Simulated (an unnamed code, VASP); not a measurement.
**TlBiO3: VASP beside the unnamed code**

One calculation is typed for both programs; each brings its own data sets. How far apart do they land? The cell is generated by rule, not measured, and may not be a known phase. The cell is taken from a series of runs on this material, whose earlier steps may have relaxed, scaled, displaced or heated it; both programs get it as it stands.

Calculated with the unnamed code; plane waves, with VASP 6.6.1 beside it; PBEsol.

## 1. The starting structure

It takes space group Pm-3m (No. 221, cubic). Conventional cell: a = 4.234 Å, b = 4.234 Å, c = 4.234 Å, α = 90.00°, β = 90.00°, γ = 90.00°. Tl has 12 O at 2.99 Å nearest. Nearest to Bi lie 6 O at 2.12 Å. Nearest to O lie 2 Bi at 2.12 Å. Farther neighbours and most contacts between anions are not listed.

As a file:

```cif
data_structure
_symmetry_space_group_name_H-M 'Pm-3m'
_symmetry_Int_Tables_number 221
_cell_length_a 4.2336
_cell_length_b 4.2336
_cell_length_c 4.2336
_cell_angle_alpha 90.000
_cell_angle_beta 90.000
_cell_angle_gamma 90.000
_cell_volume 75.88
loop_
_atom_site_label
_atom_site_type_symbol
_atom_site_symmetry_multiplicity
_atom_site_Wyckoff_symbol
_atom_site_fract_x
_atom_site_fract_y
_atom_site_fract_z
_atom_site_occupancy
Tl1 Tl 1 a 0.00000 0.00000 0.00000 1
Bi1 Bi 1 b 0.50000 0.50000 0.50000 1
O1 O 3 c 0.50000 0.50000 0.00000 1
```

## 2. VASP: relaxation of cell and atoms, PBEsol, pair 1

The relaxed volume is the usual yardstick between codes: in a stiff, nearly cubic crystal its relative difference is about their pressure difference at one cell divided by the bulk modulus.

Lines of VASP's logs that name or quote its potential files are left out.

The input, INCAR:

```
SYSTEM = TlBiO3
PREC = Accurate
ENCUT = 600
EDIFF = 1E-07
NELM = 120
ISMEAR = 0
SIGMA = 0.1
LREAL = .FALSE.
ALGO = Normal
GGA = PS
NBANDS = 29
LORBIT = 11
LWAVE = .FALSE.
LCHARG = .FALSE.
ISIF = 3
IBRION = 2
NSW = 80
EDIFFG = -0.005
LASPH = .TRUE.
GGA_COMPAT = .FALSE.
NELMIN = 4
KPAR = 2
```

The input, POSCAR:

```
TlBiO3
1.0
    4.2336000000      0.0000000000      0.0000000000
    0.0000000000      4.2336000000      0.0000000000
    0.0000000000      0.0000000000      4.2336000000
Tl Bi O
1 1 3
Direct
    0.0000000000      0.0000000000      0.0000000000
    0.5000000000      0.5000000000      0.5000000000
    0.5000000000      0.5000000000      0.0000000000
    0.5000000000      0.0000000000      0.5000000000
    0.0000000000      0.5000000000      0.5000000000
```

The input, KPOINTS:

```
Automatic mesh
0
Gamma
8 8 8
0 0 0
```

PAW data sets: Tl_d, Bi_d and O (PBE family, release 64).

Launch:

```
mpirun -np 2 vasp_std
```

Numbers of over 12 decimals in the logs are rounded to 6 here.

Log:

```text
[banner, memory and clock lines left out]
running    2 mpi-ranks, on    1 nodes
 distrk:  each k-point on    1 cores,    2 groups
 distr:  one band on    1 cores,    1 groups

 POSCAR found type information on POSCAR TlBiO
 POSCAR found :  3 types and       5 ions
|                                                                             |
|               ----> ADVICE to this user running VASP <----                  |
|                                                                             |
|     You enforced a specific xc type in the INCAR file but a different       |
|     [... a line on the potential file left out ...]
|     I HOPE YOU KNOW WHAT YOU ARE DOING!                                     |
|                                                                             |

 LDA part: xc-table for (Slater+PW92), standard interpolation
 POSCAR, INCAR and KPOINTS ok, starting setup
 FFT: planning ... GRIDC
 FFT: planning ... GRID_SOFT
 FFT: planning ... GRID
 WAVECAR not read
 entering main loop
       N       E                     dE             d eps       ncg     rms          rms(c)
DAV:   1     0.504090455617E+03    0.50409E+03   -0.26527E+04  2030   0.199E+03
DAV:   2     0.204192146775E+02   -0.48367E+03   -0.46190E+03  2281   0.514E+02
DAV:   3    -0.287068044403E+02   -0.49126E+02   -0.48015E+02  2453   0.160E+02
DAV:   4    -0.303211330256E+02   -0.16143E+01   -0.16065E+01  2252   0.294E+01
DAV:   5    -0.303711627390E+02   -0.50030E-01   -0.50004E-01  2839   0.525E+00    0.118E+01
DAV:   6    -0.262921951559E+02    0.40790E+01   -0.16905E+01  2880   0.464E+01    0.490E+00
DAV:   7    -0.262733662457E+02    0.18829E-01   -0.15309E+00  2180   0.772E+00    0.279E+00
DAV:   8    -0.262367796158E+02    0.36587E-01   -0.32956E-01  2446   0.419E+00    0.868E-01
DAV:   9    -0.262197681888E+02    0.17011E-01   -0.65827E-02  2830   0.213E+00    0.115E-01
DAV:  10    -0.262204268101E+02   -0.65862E-03   -0.51241E-03  2226   0.456E-01    0.399E-02
DAV:  11    -0.262204791731E+02   -0.52363E-04   -0.16797E-04  2952   0.109E-01    0.168E-02
DAV:  12    -0.262204793772E+02   -0.20409E-06   -0.11289E-05  3046   0.362E-02    0.823E-03
DAV:  13    -0.262204780590E+02    0.13182E-05   -0.50357E-06  2984   0.202E-02    0.994E-04
DAV:  14    -0.262204780000E+02    0.59029E-07   -0.30924E-07  2225   0.380E-03
   1 F= -.26220478E+02 E0= -.26215744E+02  d E =-.262205E+02
 curvature:   0.00 expect dE= 0.000E+00 dE for cont linesearch  0.000E+00
 trial: gam= 0.00000 g(F)=  0.000E+00 g(S)=  0.498E-02 ort = 0.000E+00 (trialstep = 0.100E+01)
 search vector abs. value=  0.498E-02
 bond charge predicted
       N       E                     dE             d eps       ncg     rms          rms(c)
DAV:   1    -0.262809453301E+02   -0.60467E-01   -0.14736E+00  2512   0.144E+01    0.155E+00
DAV:   2    -0.262294631923E+02    0.51482E-01   -0.13177E-01  2471   0.351E+00    0.461E-01
DAV:   3    -0.262220658128E+02    0.73974E-02   -0.19993E-02  2623   0.199E+00    0.236E-01
DAV:   4    -0.262215674412E+02    0.49837E-03   -0.28890E-03  2872   0.647E-01    0.144E-01
DAV:   5    -0.262215612352E+02    0.62060E-05   -0.25781E-04  2697   0.111E-01    0.183E-02
DAV:   6    -0.262215539807E+02    0.72545E-05   -0.70777E-05  2753   0.110E-01    0.110E-02
DAV:   7    -0.262215517347E+02    0.22460E-05   -0.11619E-05  2881   0.342E-02    0.280E-03
DAV:   8    -0.262215517914E+02   -0.56621E-07   -0.69705E-07  2286   0.599E-03
   2 F= -.26221552E+02 E0= -.26216779E+02  d E =-.107379E-02
 trial-energy change:   -0.001074  1 .order   -0.001102   -0.004981    0.002778
 step:   0.6370(harm=  0.6420)  dis= 0.00000  next Energy=   -26.222057 (dE=-0.158E-02)
 bond charge predicted
       N       E                     dE             d eps       ncg     rms          rms(c)
DAV:   1    -0.262299020127E+02   -0.83503E-02   -0.19273E-01  2507   0.512E+00    0.561E-01
DAV:   2    -0.262230699744E+02    0.68320E-02   -0.17592E-02  2481   0.129E+00    0.167E-01
DAV:   3    -0.262221057490E+02    0.96423E-03   -0.26402E-03  2598   0.733E-01    0.832E-02
DAV:   4    -0.262220476805E+02    0.58068E-04   -0.37545E-04  2883   0.235E-01    0.506E-02
DAV:   5    -0.262220541209E+02   -0.64404E-05   -0.34617E-05  2562   0.409E-02    0.663E-03
DAV:   6    -0.262220542876E+02   -0.16666E-06   -0.92366E-06  2770   0.393E-02    0.404E-03
DAV:   7    -0.262220545149E+02   -0.22730E-06   -0.14734E-06  2845   0.119E-02    0.942E-04
DAV:   8    -0.262220544560E+02    0.58934E-07   -0.81446E-08  1462   0.217E-03
   3 F= -.26222054E+02 E0= -.26217297E+02  d E =-.157646E-02
 curvature:  -0.32 expect dE=-0.574E-10 dE for cont linesearch -0.574E-10
 trial: gam= 0.00000 g(F)=  0.226E-64 g(S)=  0.179E-09 ort =-0.944E-06 (trialstep = 0.927E+00)
 search vector abs. value=  0.279E-09
 reached required accuracy - stopping structural energy minimisation
```

OUTCAR, selected parts (step 2):

```text
ion  position               nearest neighbor table
   1  0.000  0.000  0.000-   3 2.99   4 2.99   5 2.99   4 2.99   5 2.99   3 2.99   5 2.99   5 2.99
                             3 2.99   4 2.99   4 2.99   3 2.99   2 3.67   2 3.67   2 3.67   2 3.67
   2  0.500  0.500  0.500-   3 2.12   4 2.12   5 2.12   3 2.12   4 2.12   5 2.12   1 3.67   1 3.67
                             1 3.67   1 3.67   1 3.67   1 3.67   1 3.67   1 3.67
   3  0.500  0.500  0.000-   2 2.12   2 2.12   1 2.99   1 2.99   1 2.99   1 2.99
   4  0.500  0.000  0.500-   2 2.12   2 2.12   1 2.99   1 2.99   1 2.99   1 2.99
   5  0.000  0.500  0.500-   2 2.12   2 2.12   1 2.99   1 2.99   1 2.99   1 2.99

  LATTYP: Found a simple cubic cell.
 ALAT       =     4.2336000000

 Subroutine GETGRP returns: Found 48 space group operations
 (whereof 48 operations were pure point group operations)

The static configuration has the point symmetry O_h .

 Found     35 irreducible k-points:

   k-points           NKPTS =     35   k-points in BZ     NKDIM =     35   number of bands    NBANDS=     29

   dimension x,y,z NGX =    36 NGY =   36 NGZ =   36
   dimension x,y,z NGXF=    72 NGYF=   72 NGZF=   72

   ENCUT  =  600.0 eV  44.10 Ry    6.64 a.u.   8.46  8.46  8.46*2*pi/ulx,y,z

   NELECT =      46.0000    total number of electrons

 k-points in reciprocal lattice and weights: Automatic mesh
   0.00000000  0.00000000  0.00000000       0.002
   0.12500000  0.00000000  0.00000000       0.012
   0.25000000  0.00000000  0.00000000       0.012
   0.37500000  0.00000000  0.00000000       0.012
   0.50000000  0.00000000  0.00000000       0.006
   0.12500000  0.12500000  0.00000000       0.023
   0.25000000  0.12500000  0.00000000       0.047
   0.37500000  0.12500000  0.00000000       0.047
   0.50000000  0.12500000  0.00000000       0.023
[...]
0.50000000  0.50000000  0.37500000       0.012
   0.50000000  0.50000000  0.50000000       0.002

 average (electrostatic) potential at core
       1 -82.2491       2-104.9240       3 -69.1494       4 -69.1494       5 -69.1494

 E-fermi :   4.8832

 k-point     1 :       0.0000    0.0000    0.0000
  band No.  band energies     occupation
    ...
     20       3.2289      2.00000
     21       3.2289      2.00000
     22       3.5482      2.00000
     23       3.5482      2.00000
     24       3.5482      2.00000
     25      12.7159      0.00000
     26      12.7159      0.00000
     27      12.7159      0.00000
     28      14.9990      0.00000
     29      14.9990      0.00000

 k-point     2 :       0.1250    0.0000    0.0000
  band No.  band energies     occupation
    ...
     20       3.2302      2.00000
     21       3.5343      2.00000
     22       3.5457      2.00000
     23       3.5457      2.00000
     24       3.6370      2.00000
     25      11.9156      0.00000
     26      12.5959      0.00000
     27      12.5959      0.00000
     28      15.1778      0.00000
     29      15.5691      0.00000

 k-point     3 :       0.2500    0.0000    0.0000
  band No.  band energies     occupation
    ...
     20       3.2122      2.00000
     21       3.5019      2.00000
     22       3.5565      2.00000
     23       3.5565      2.00000
     24       4.5296      2.00000
     25      10.5672      0.00000
     26      12.3064      0.00000
     27      12.3064      0.00000
     28      14.6341      0.00000
     29      14.9565      0.00000

  Total       -0.0000786     -0.0000786     -0.0000786     -0.0000000     -0.0000000      0.0000000
  in kB       -0.0016467     -0.0016467     -0.0016467     -0.0000000     -0.0000000      0.0000000
  external PRESSURE =      -0.0016467 kB  Pullay stress =       0.0000000 kB

  energy-cutoff  :      600.00
  volume of cell :       76.46
      direct lattice vectors                 reciprocal lattice vectors
     4.244394034  0.000000000 -0.000000000     0.235604892 -0.000000000 -0.000000000
     0.000000000  4.244394034  0.000000000    -0.000000000  0.235604892 -0.000000000
     0.000000000  0.000000000  4.244394034     0.000000000 -0.000000000  0.235604892

 POSITION                                       TOTAL-FORCE (eV/Angst)
 -----------------------------------------------------------------------------------
      0.00000      0.00000      0.00000        -0.000000     -0.000000      0.000000
      2.12220      2.12220      2.12220         0.000000      0.000000      0.000000
      2.12220      2.12220     -0.00000        -0.000000     -0.000000      0.000000
      2.12220      0.00000      2.12220        -0.000000      0.000000      0.000000
      0.00000      2.12220      2.12220         0.000000      0.000000      0.000000
 -----------------------------------------------------------------------------------
    total drift:                                0.000000      0.000000      0.000000

  FREE ENERGIE OF THE ION-ELECTRON SYSTEM (eV)
  ---------------------------------------------------
  free  energy   TOTEN  =       -26.2220544560 eV

  energy  without entropy=      -26.2125399048  energy(sigma->0) =      -26.21729718

 reached required accuracy - stopping structural energy minimisation

 total charge
# of ion       s       p       d       tot
------------------------------------------
    1        1.231   0.152   9.685  11.068
    2        1.378   1.088  10.200  12.666
    3        1.574   3.360   0.000   4.934
    4        1.574   3.360   0.000   4.934
    5        1.574   3.360   0.000   4.934
--------------------------------------------------
tot          7.331  11.321  19.885  38.536

[... 3 further parts left out ...]
```

(Part 1 of 3 ends here.)

[Lines on the potential files, build, host, timing and source positions are cut from VASP's logs without a mark.]

[Logs are printed without paths, hosts, clocks, repeated set-up lines and the standing remarks that a program may print on its own settings, such as how far it seeks lower states.]

[Hosts, paths, dates, database ids (printed as entryN), source tags and the programs' standing remarks are cut or masked in the printed files.]

[VASP runs that did not converge can be left out without a line of their own.]
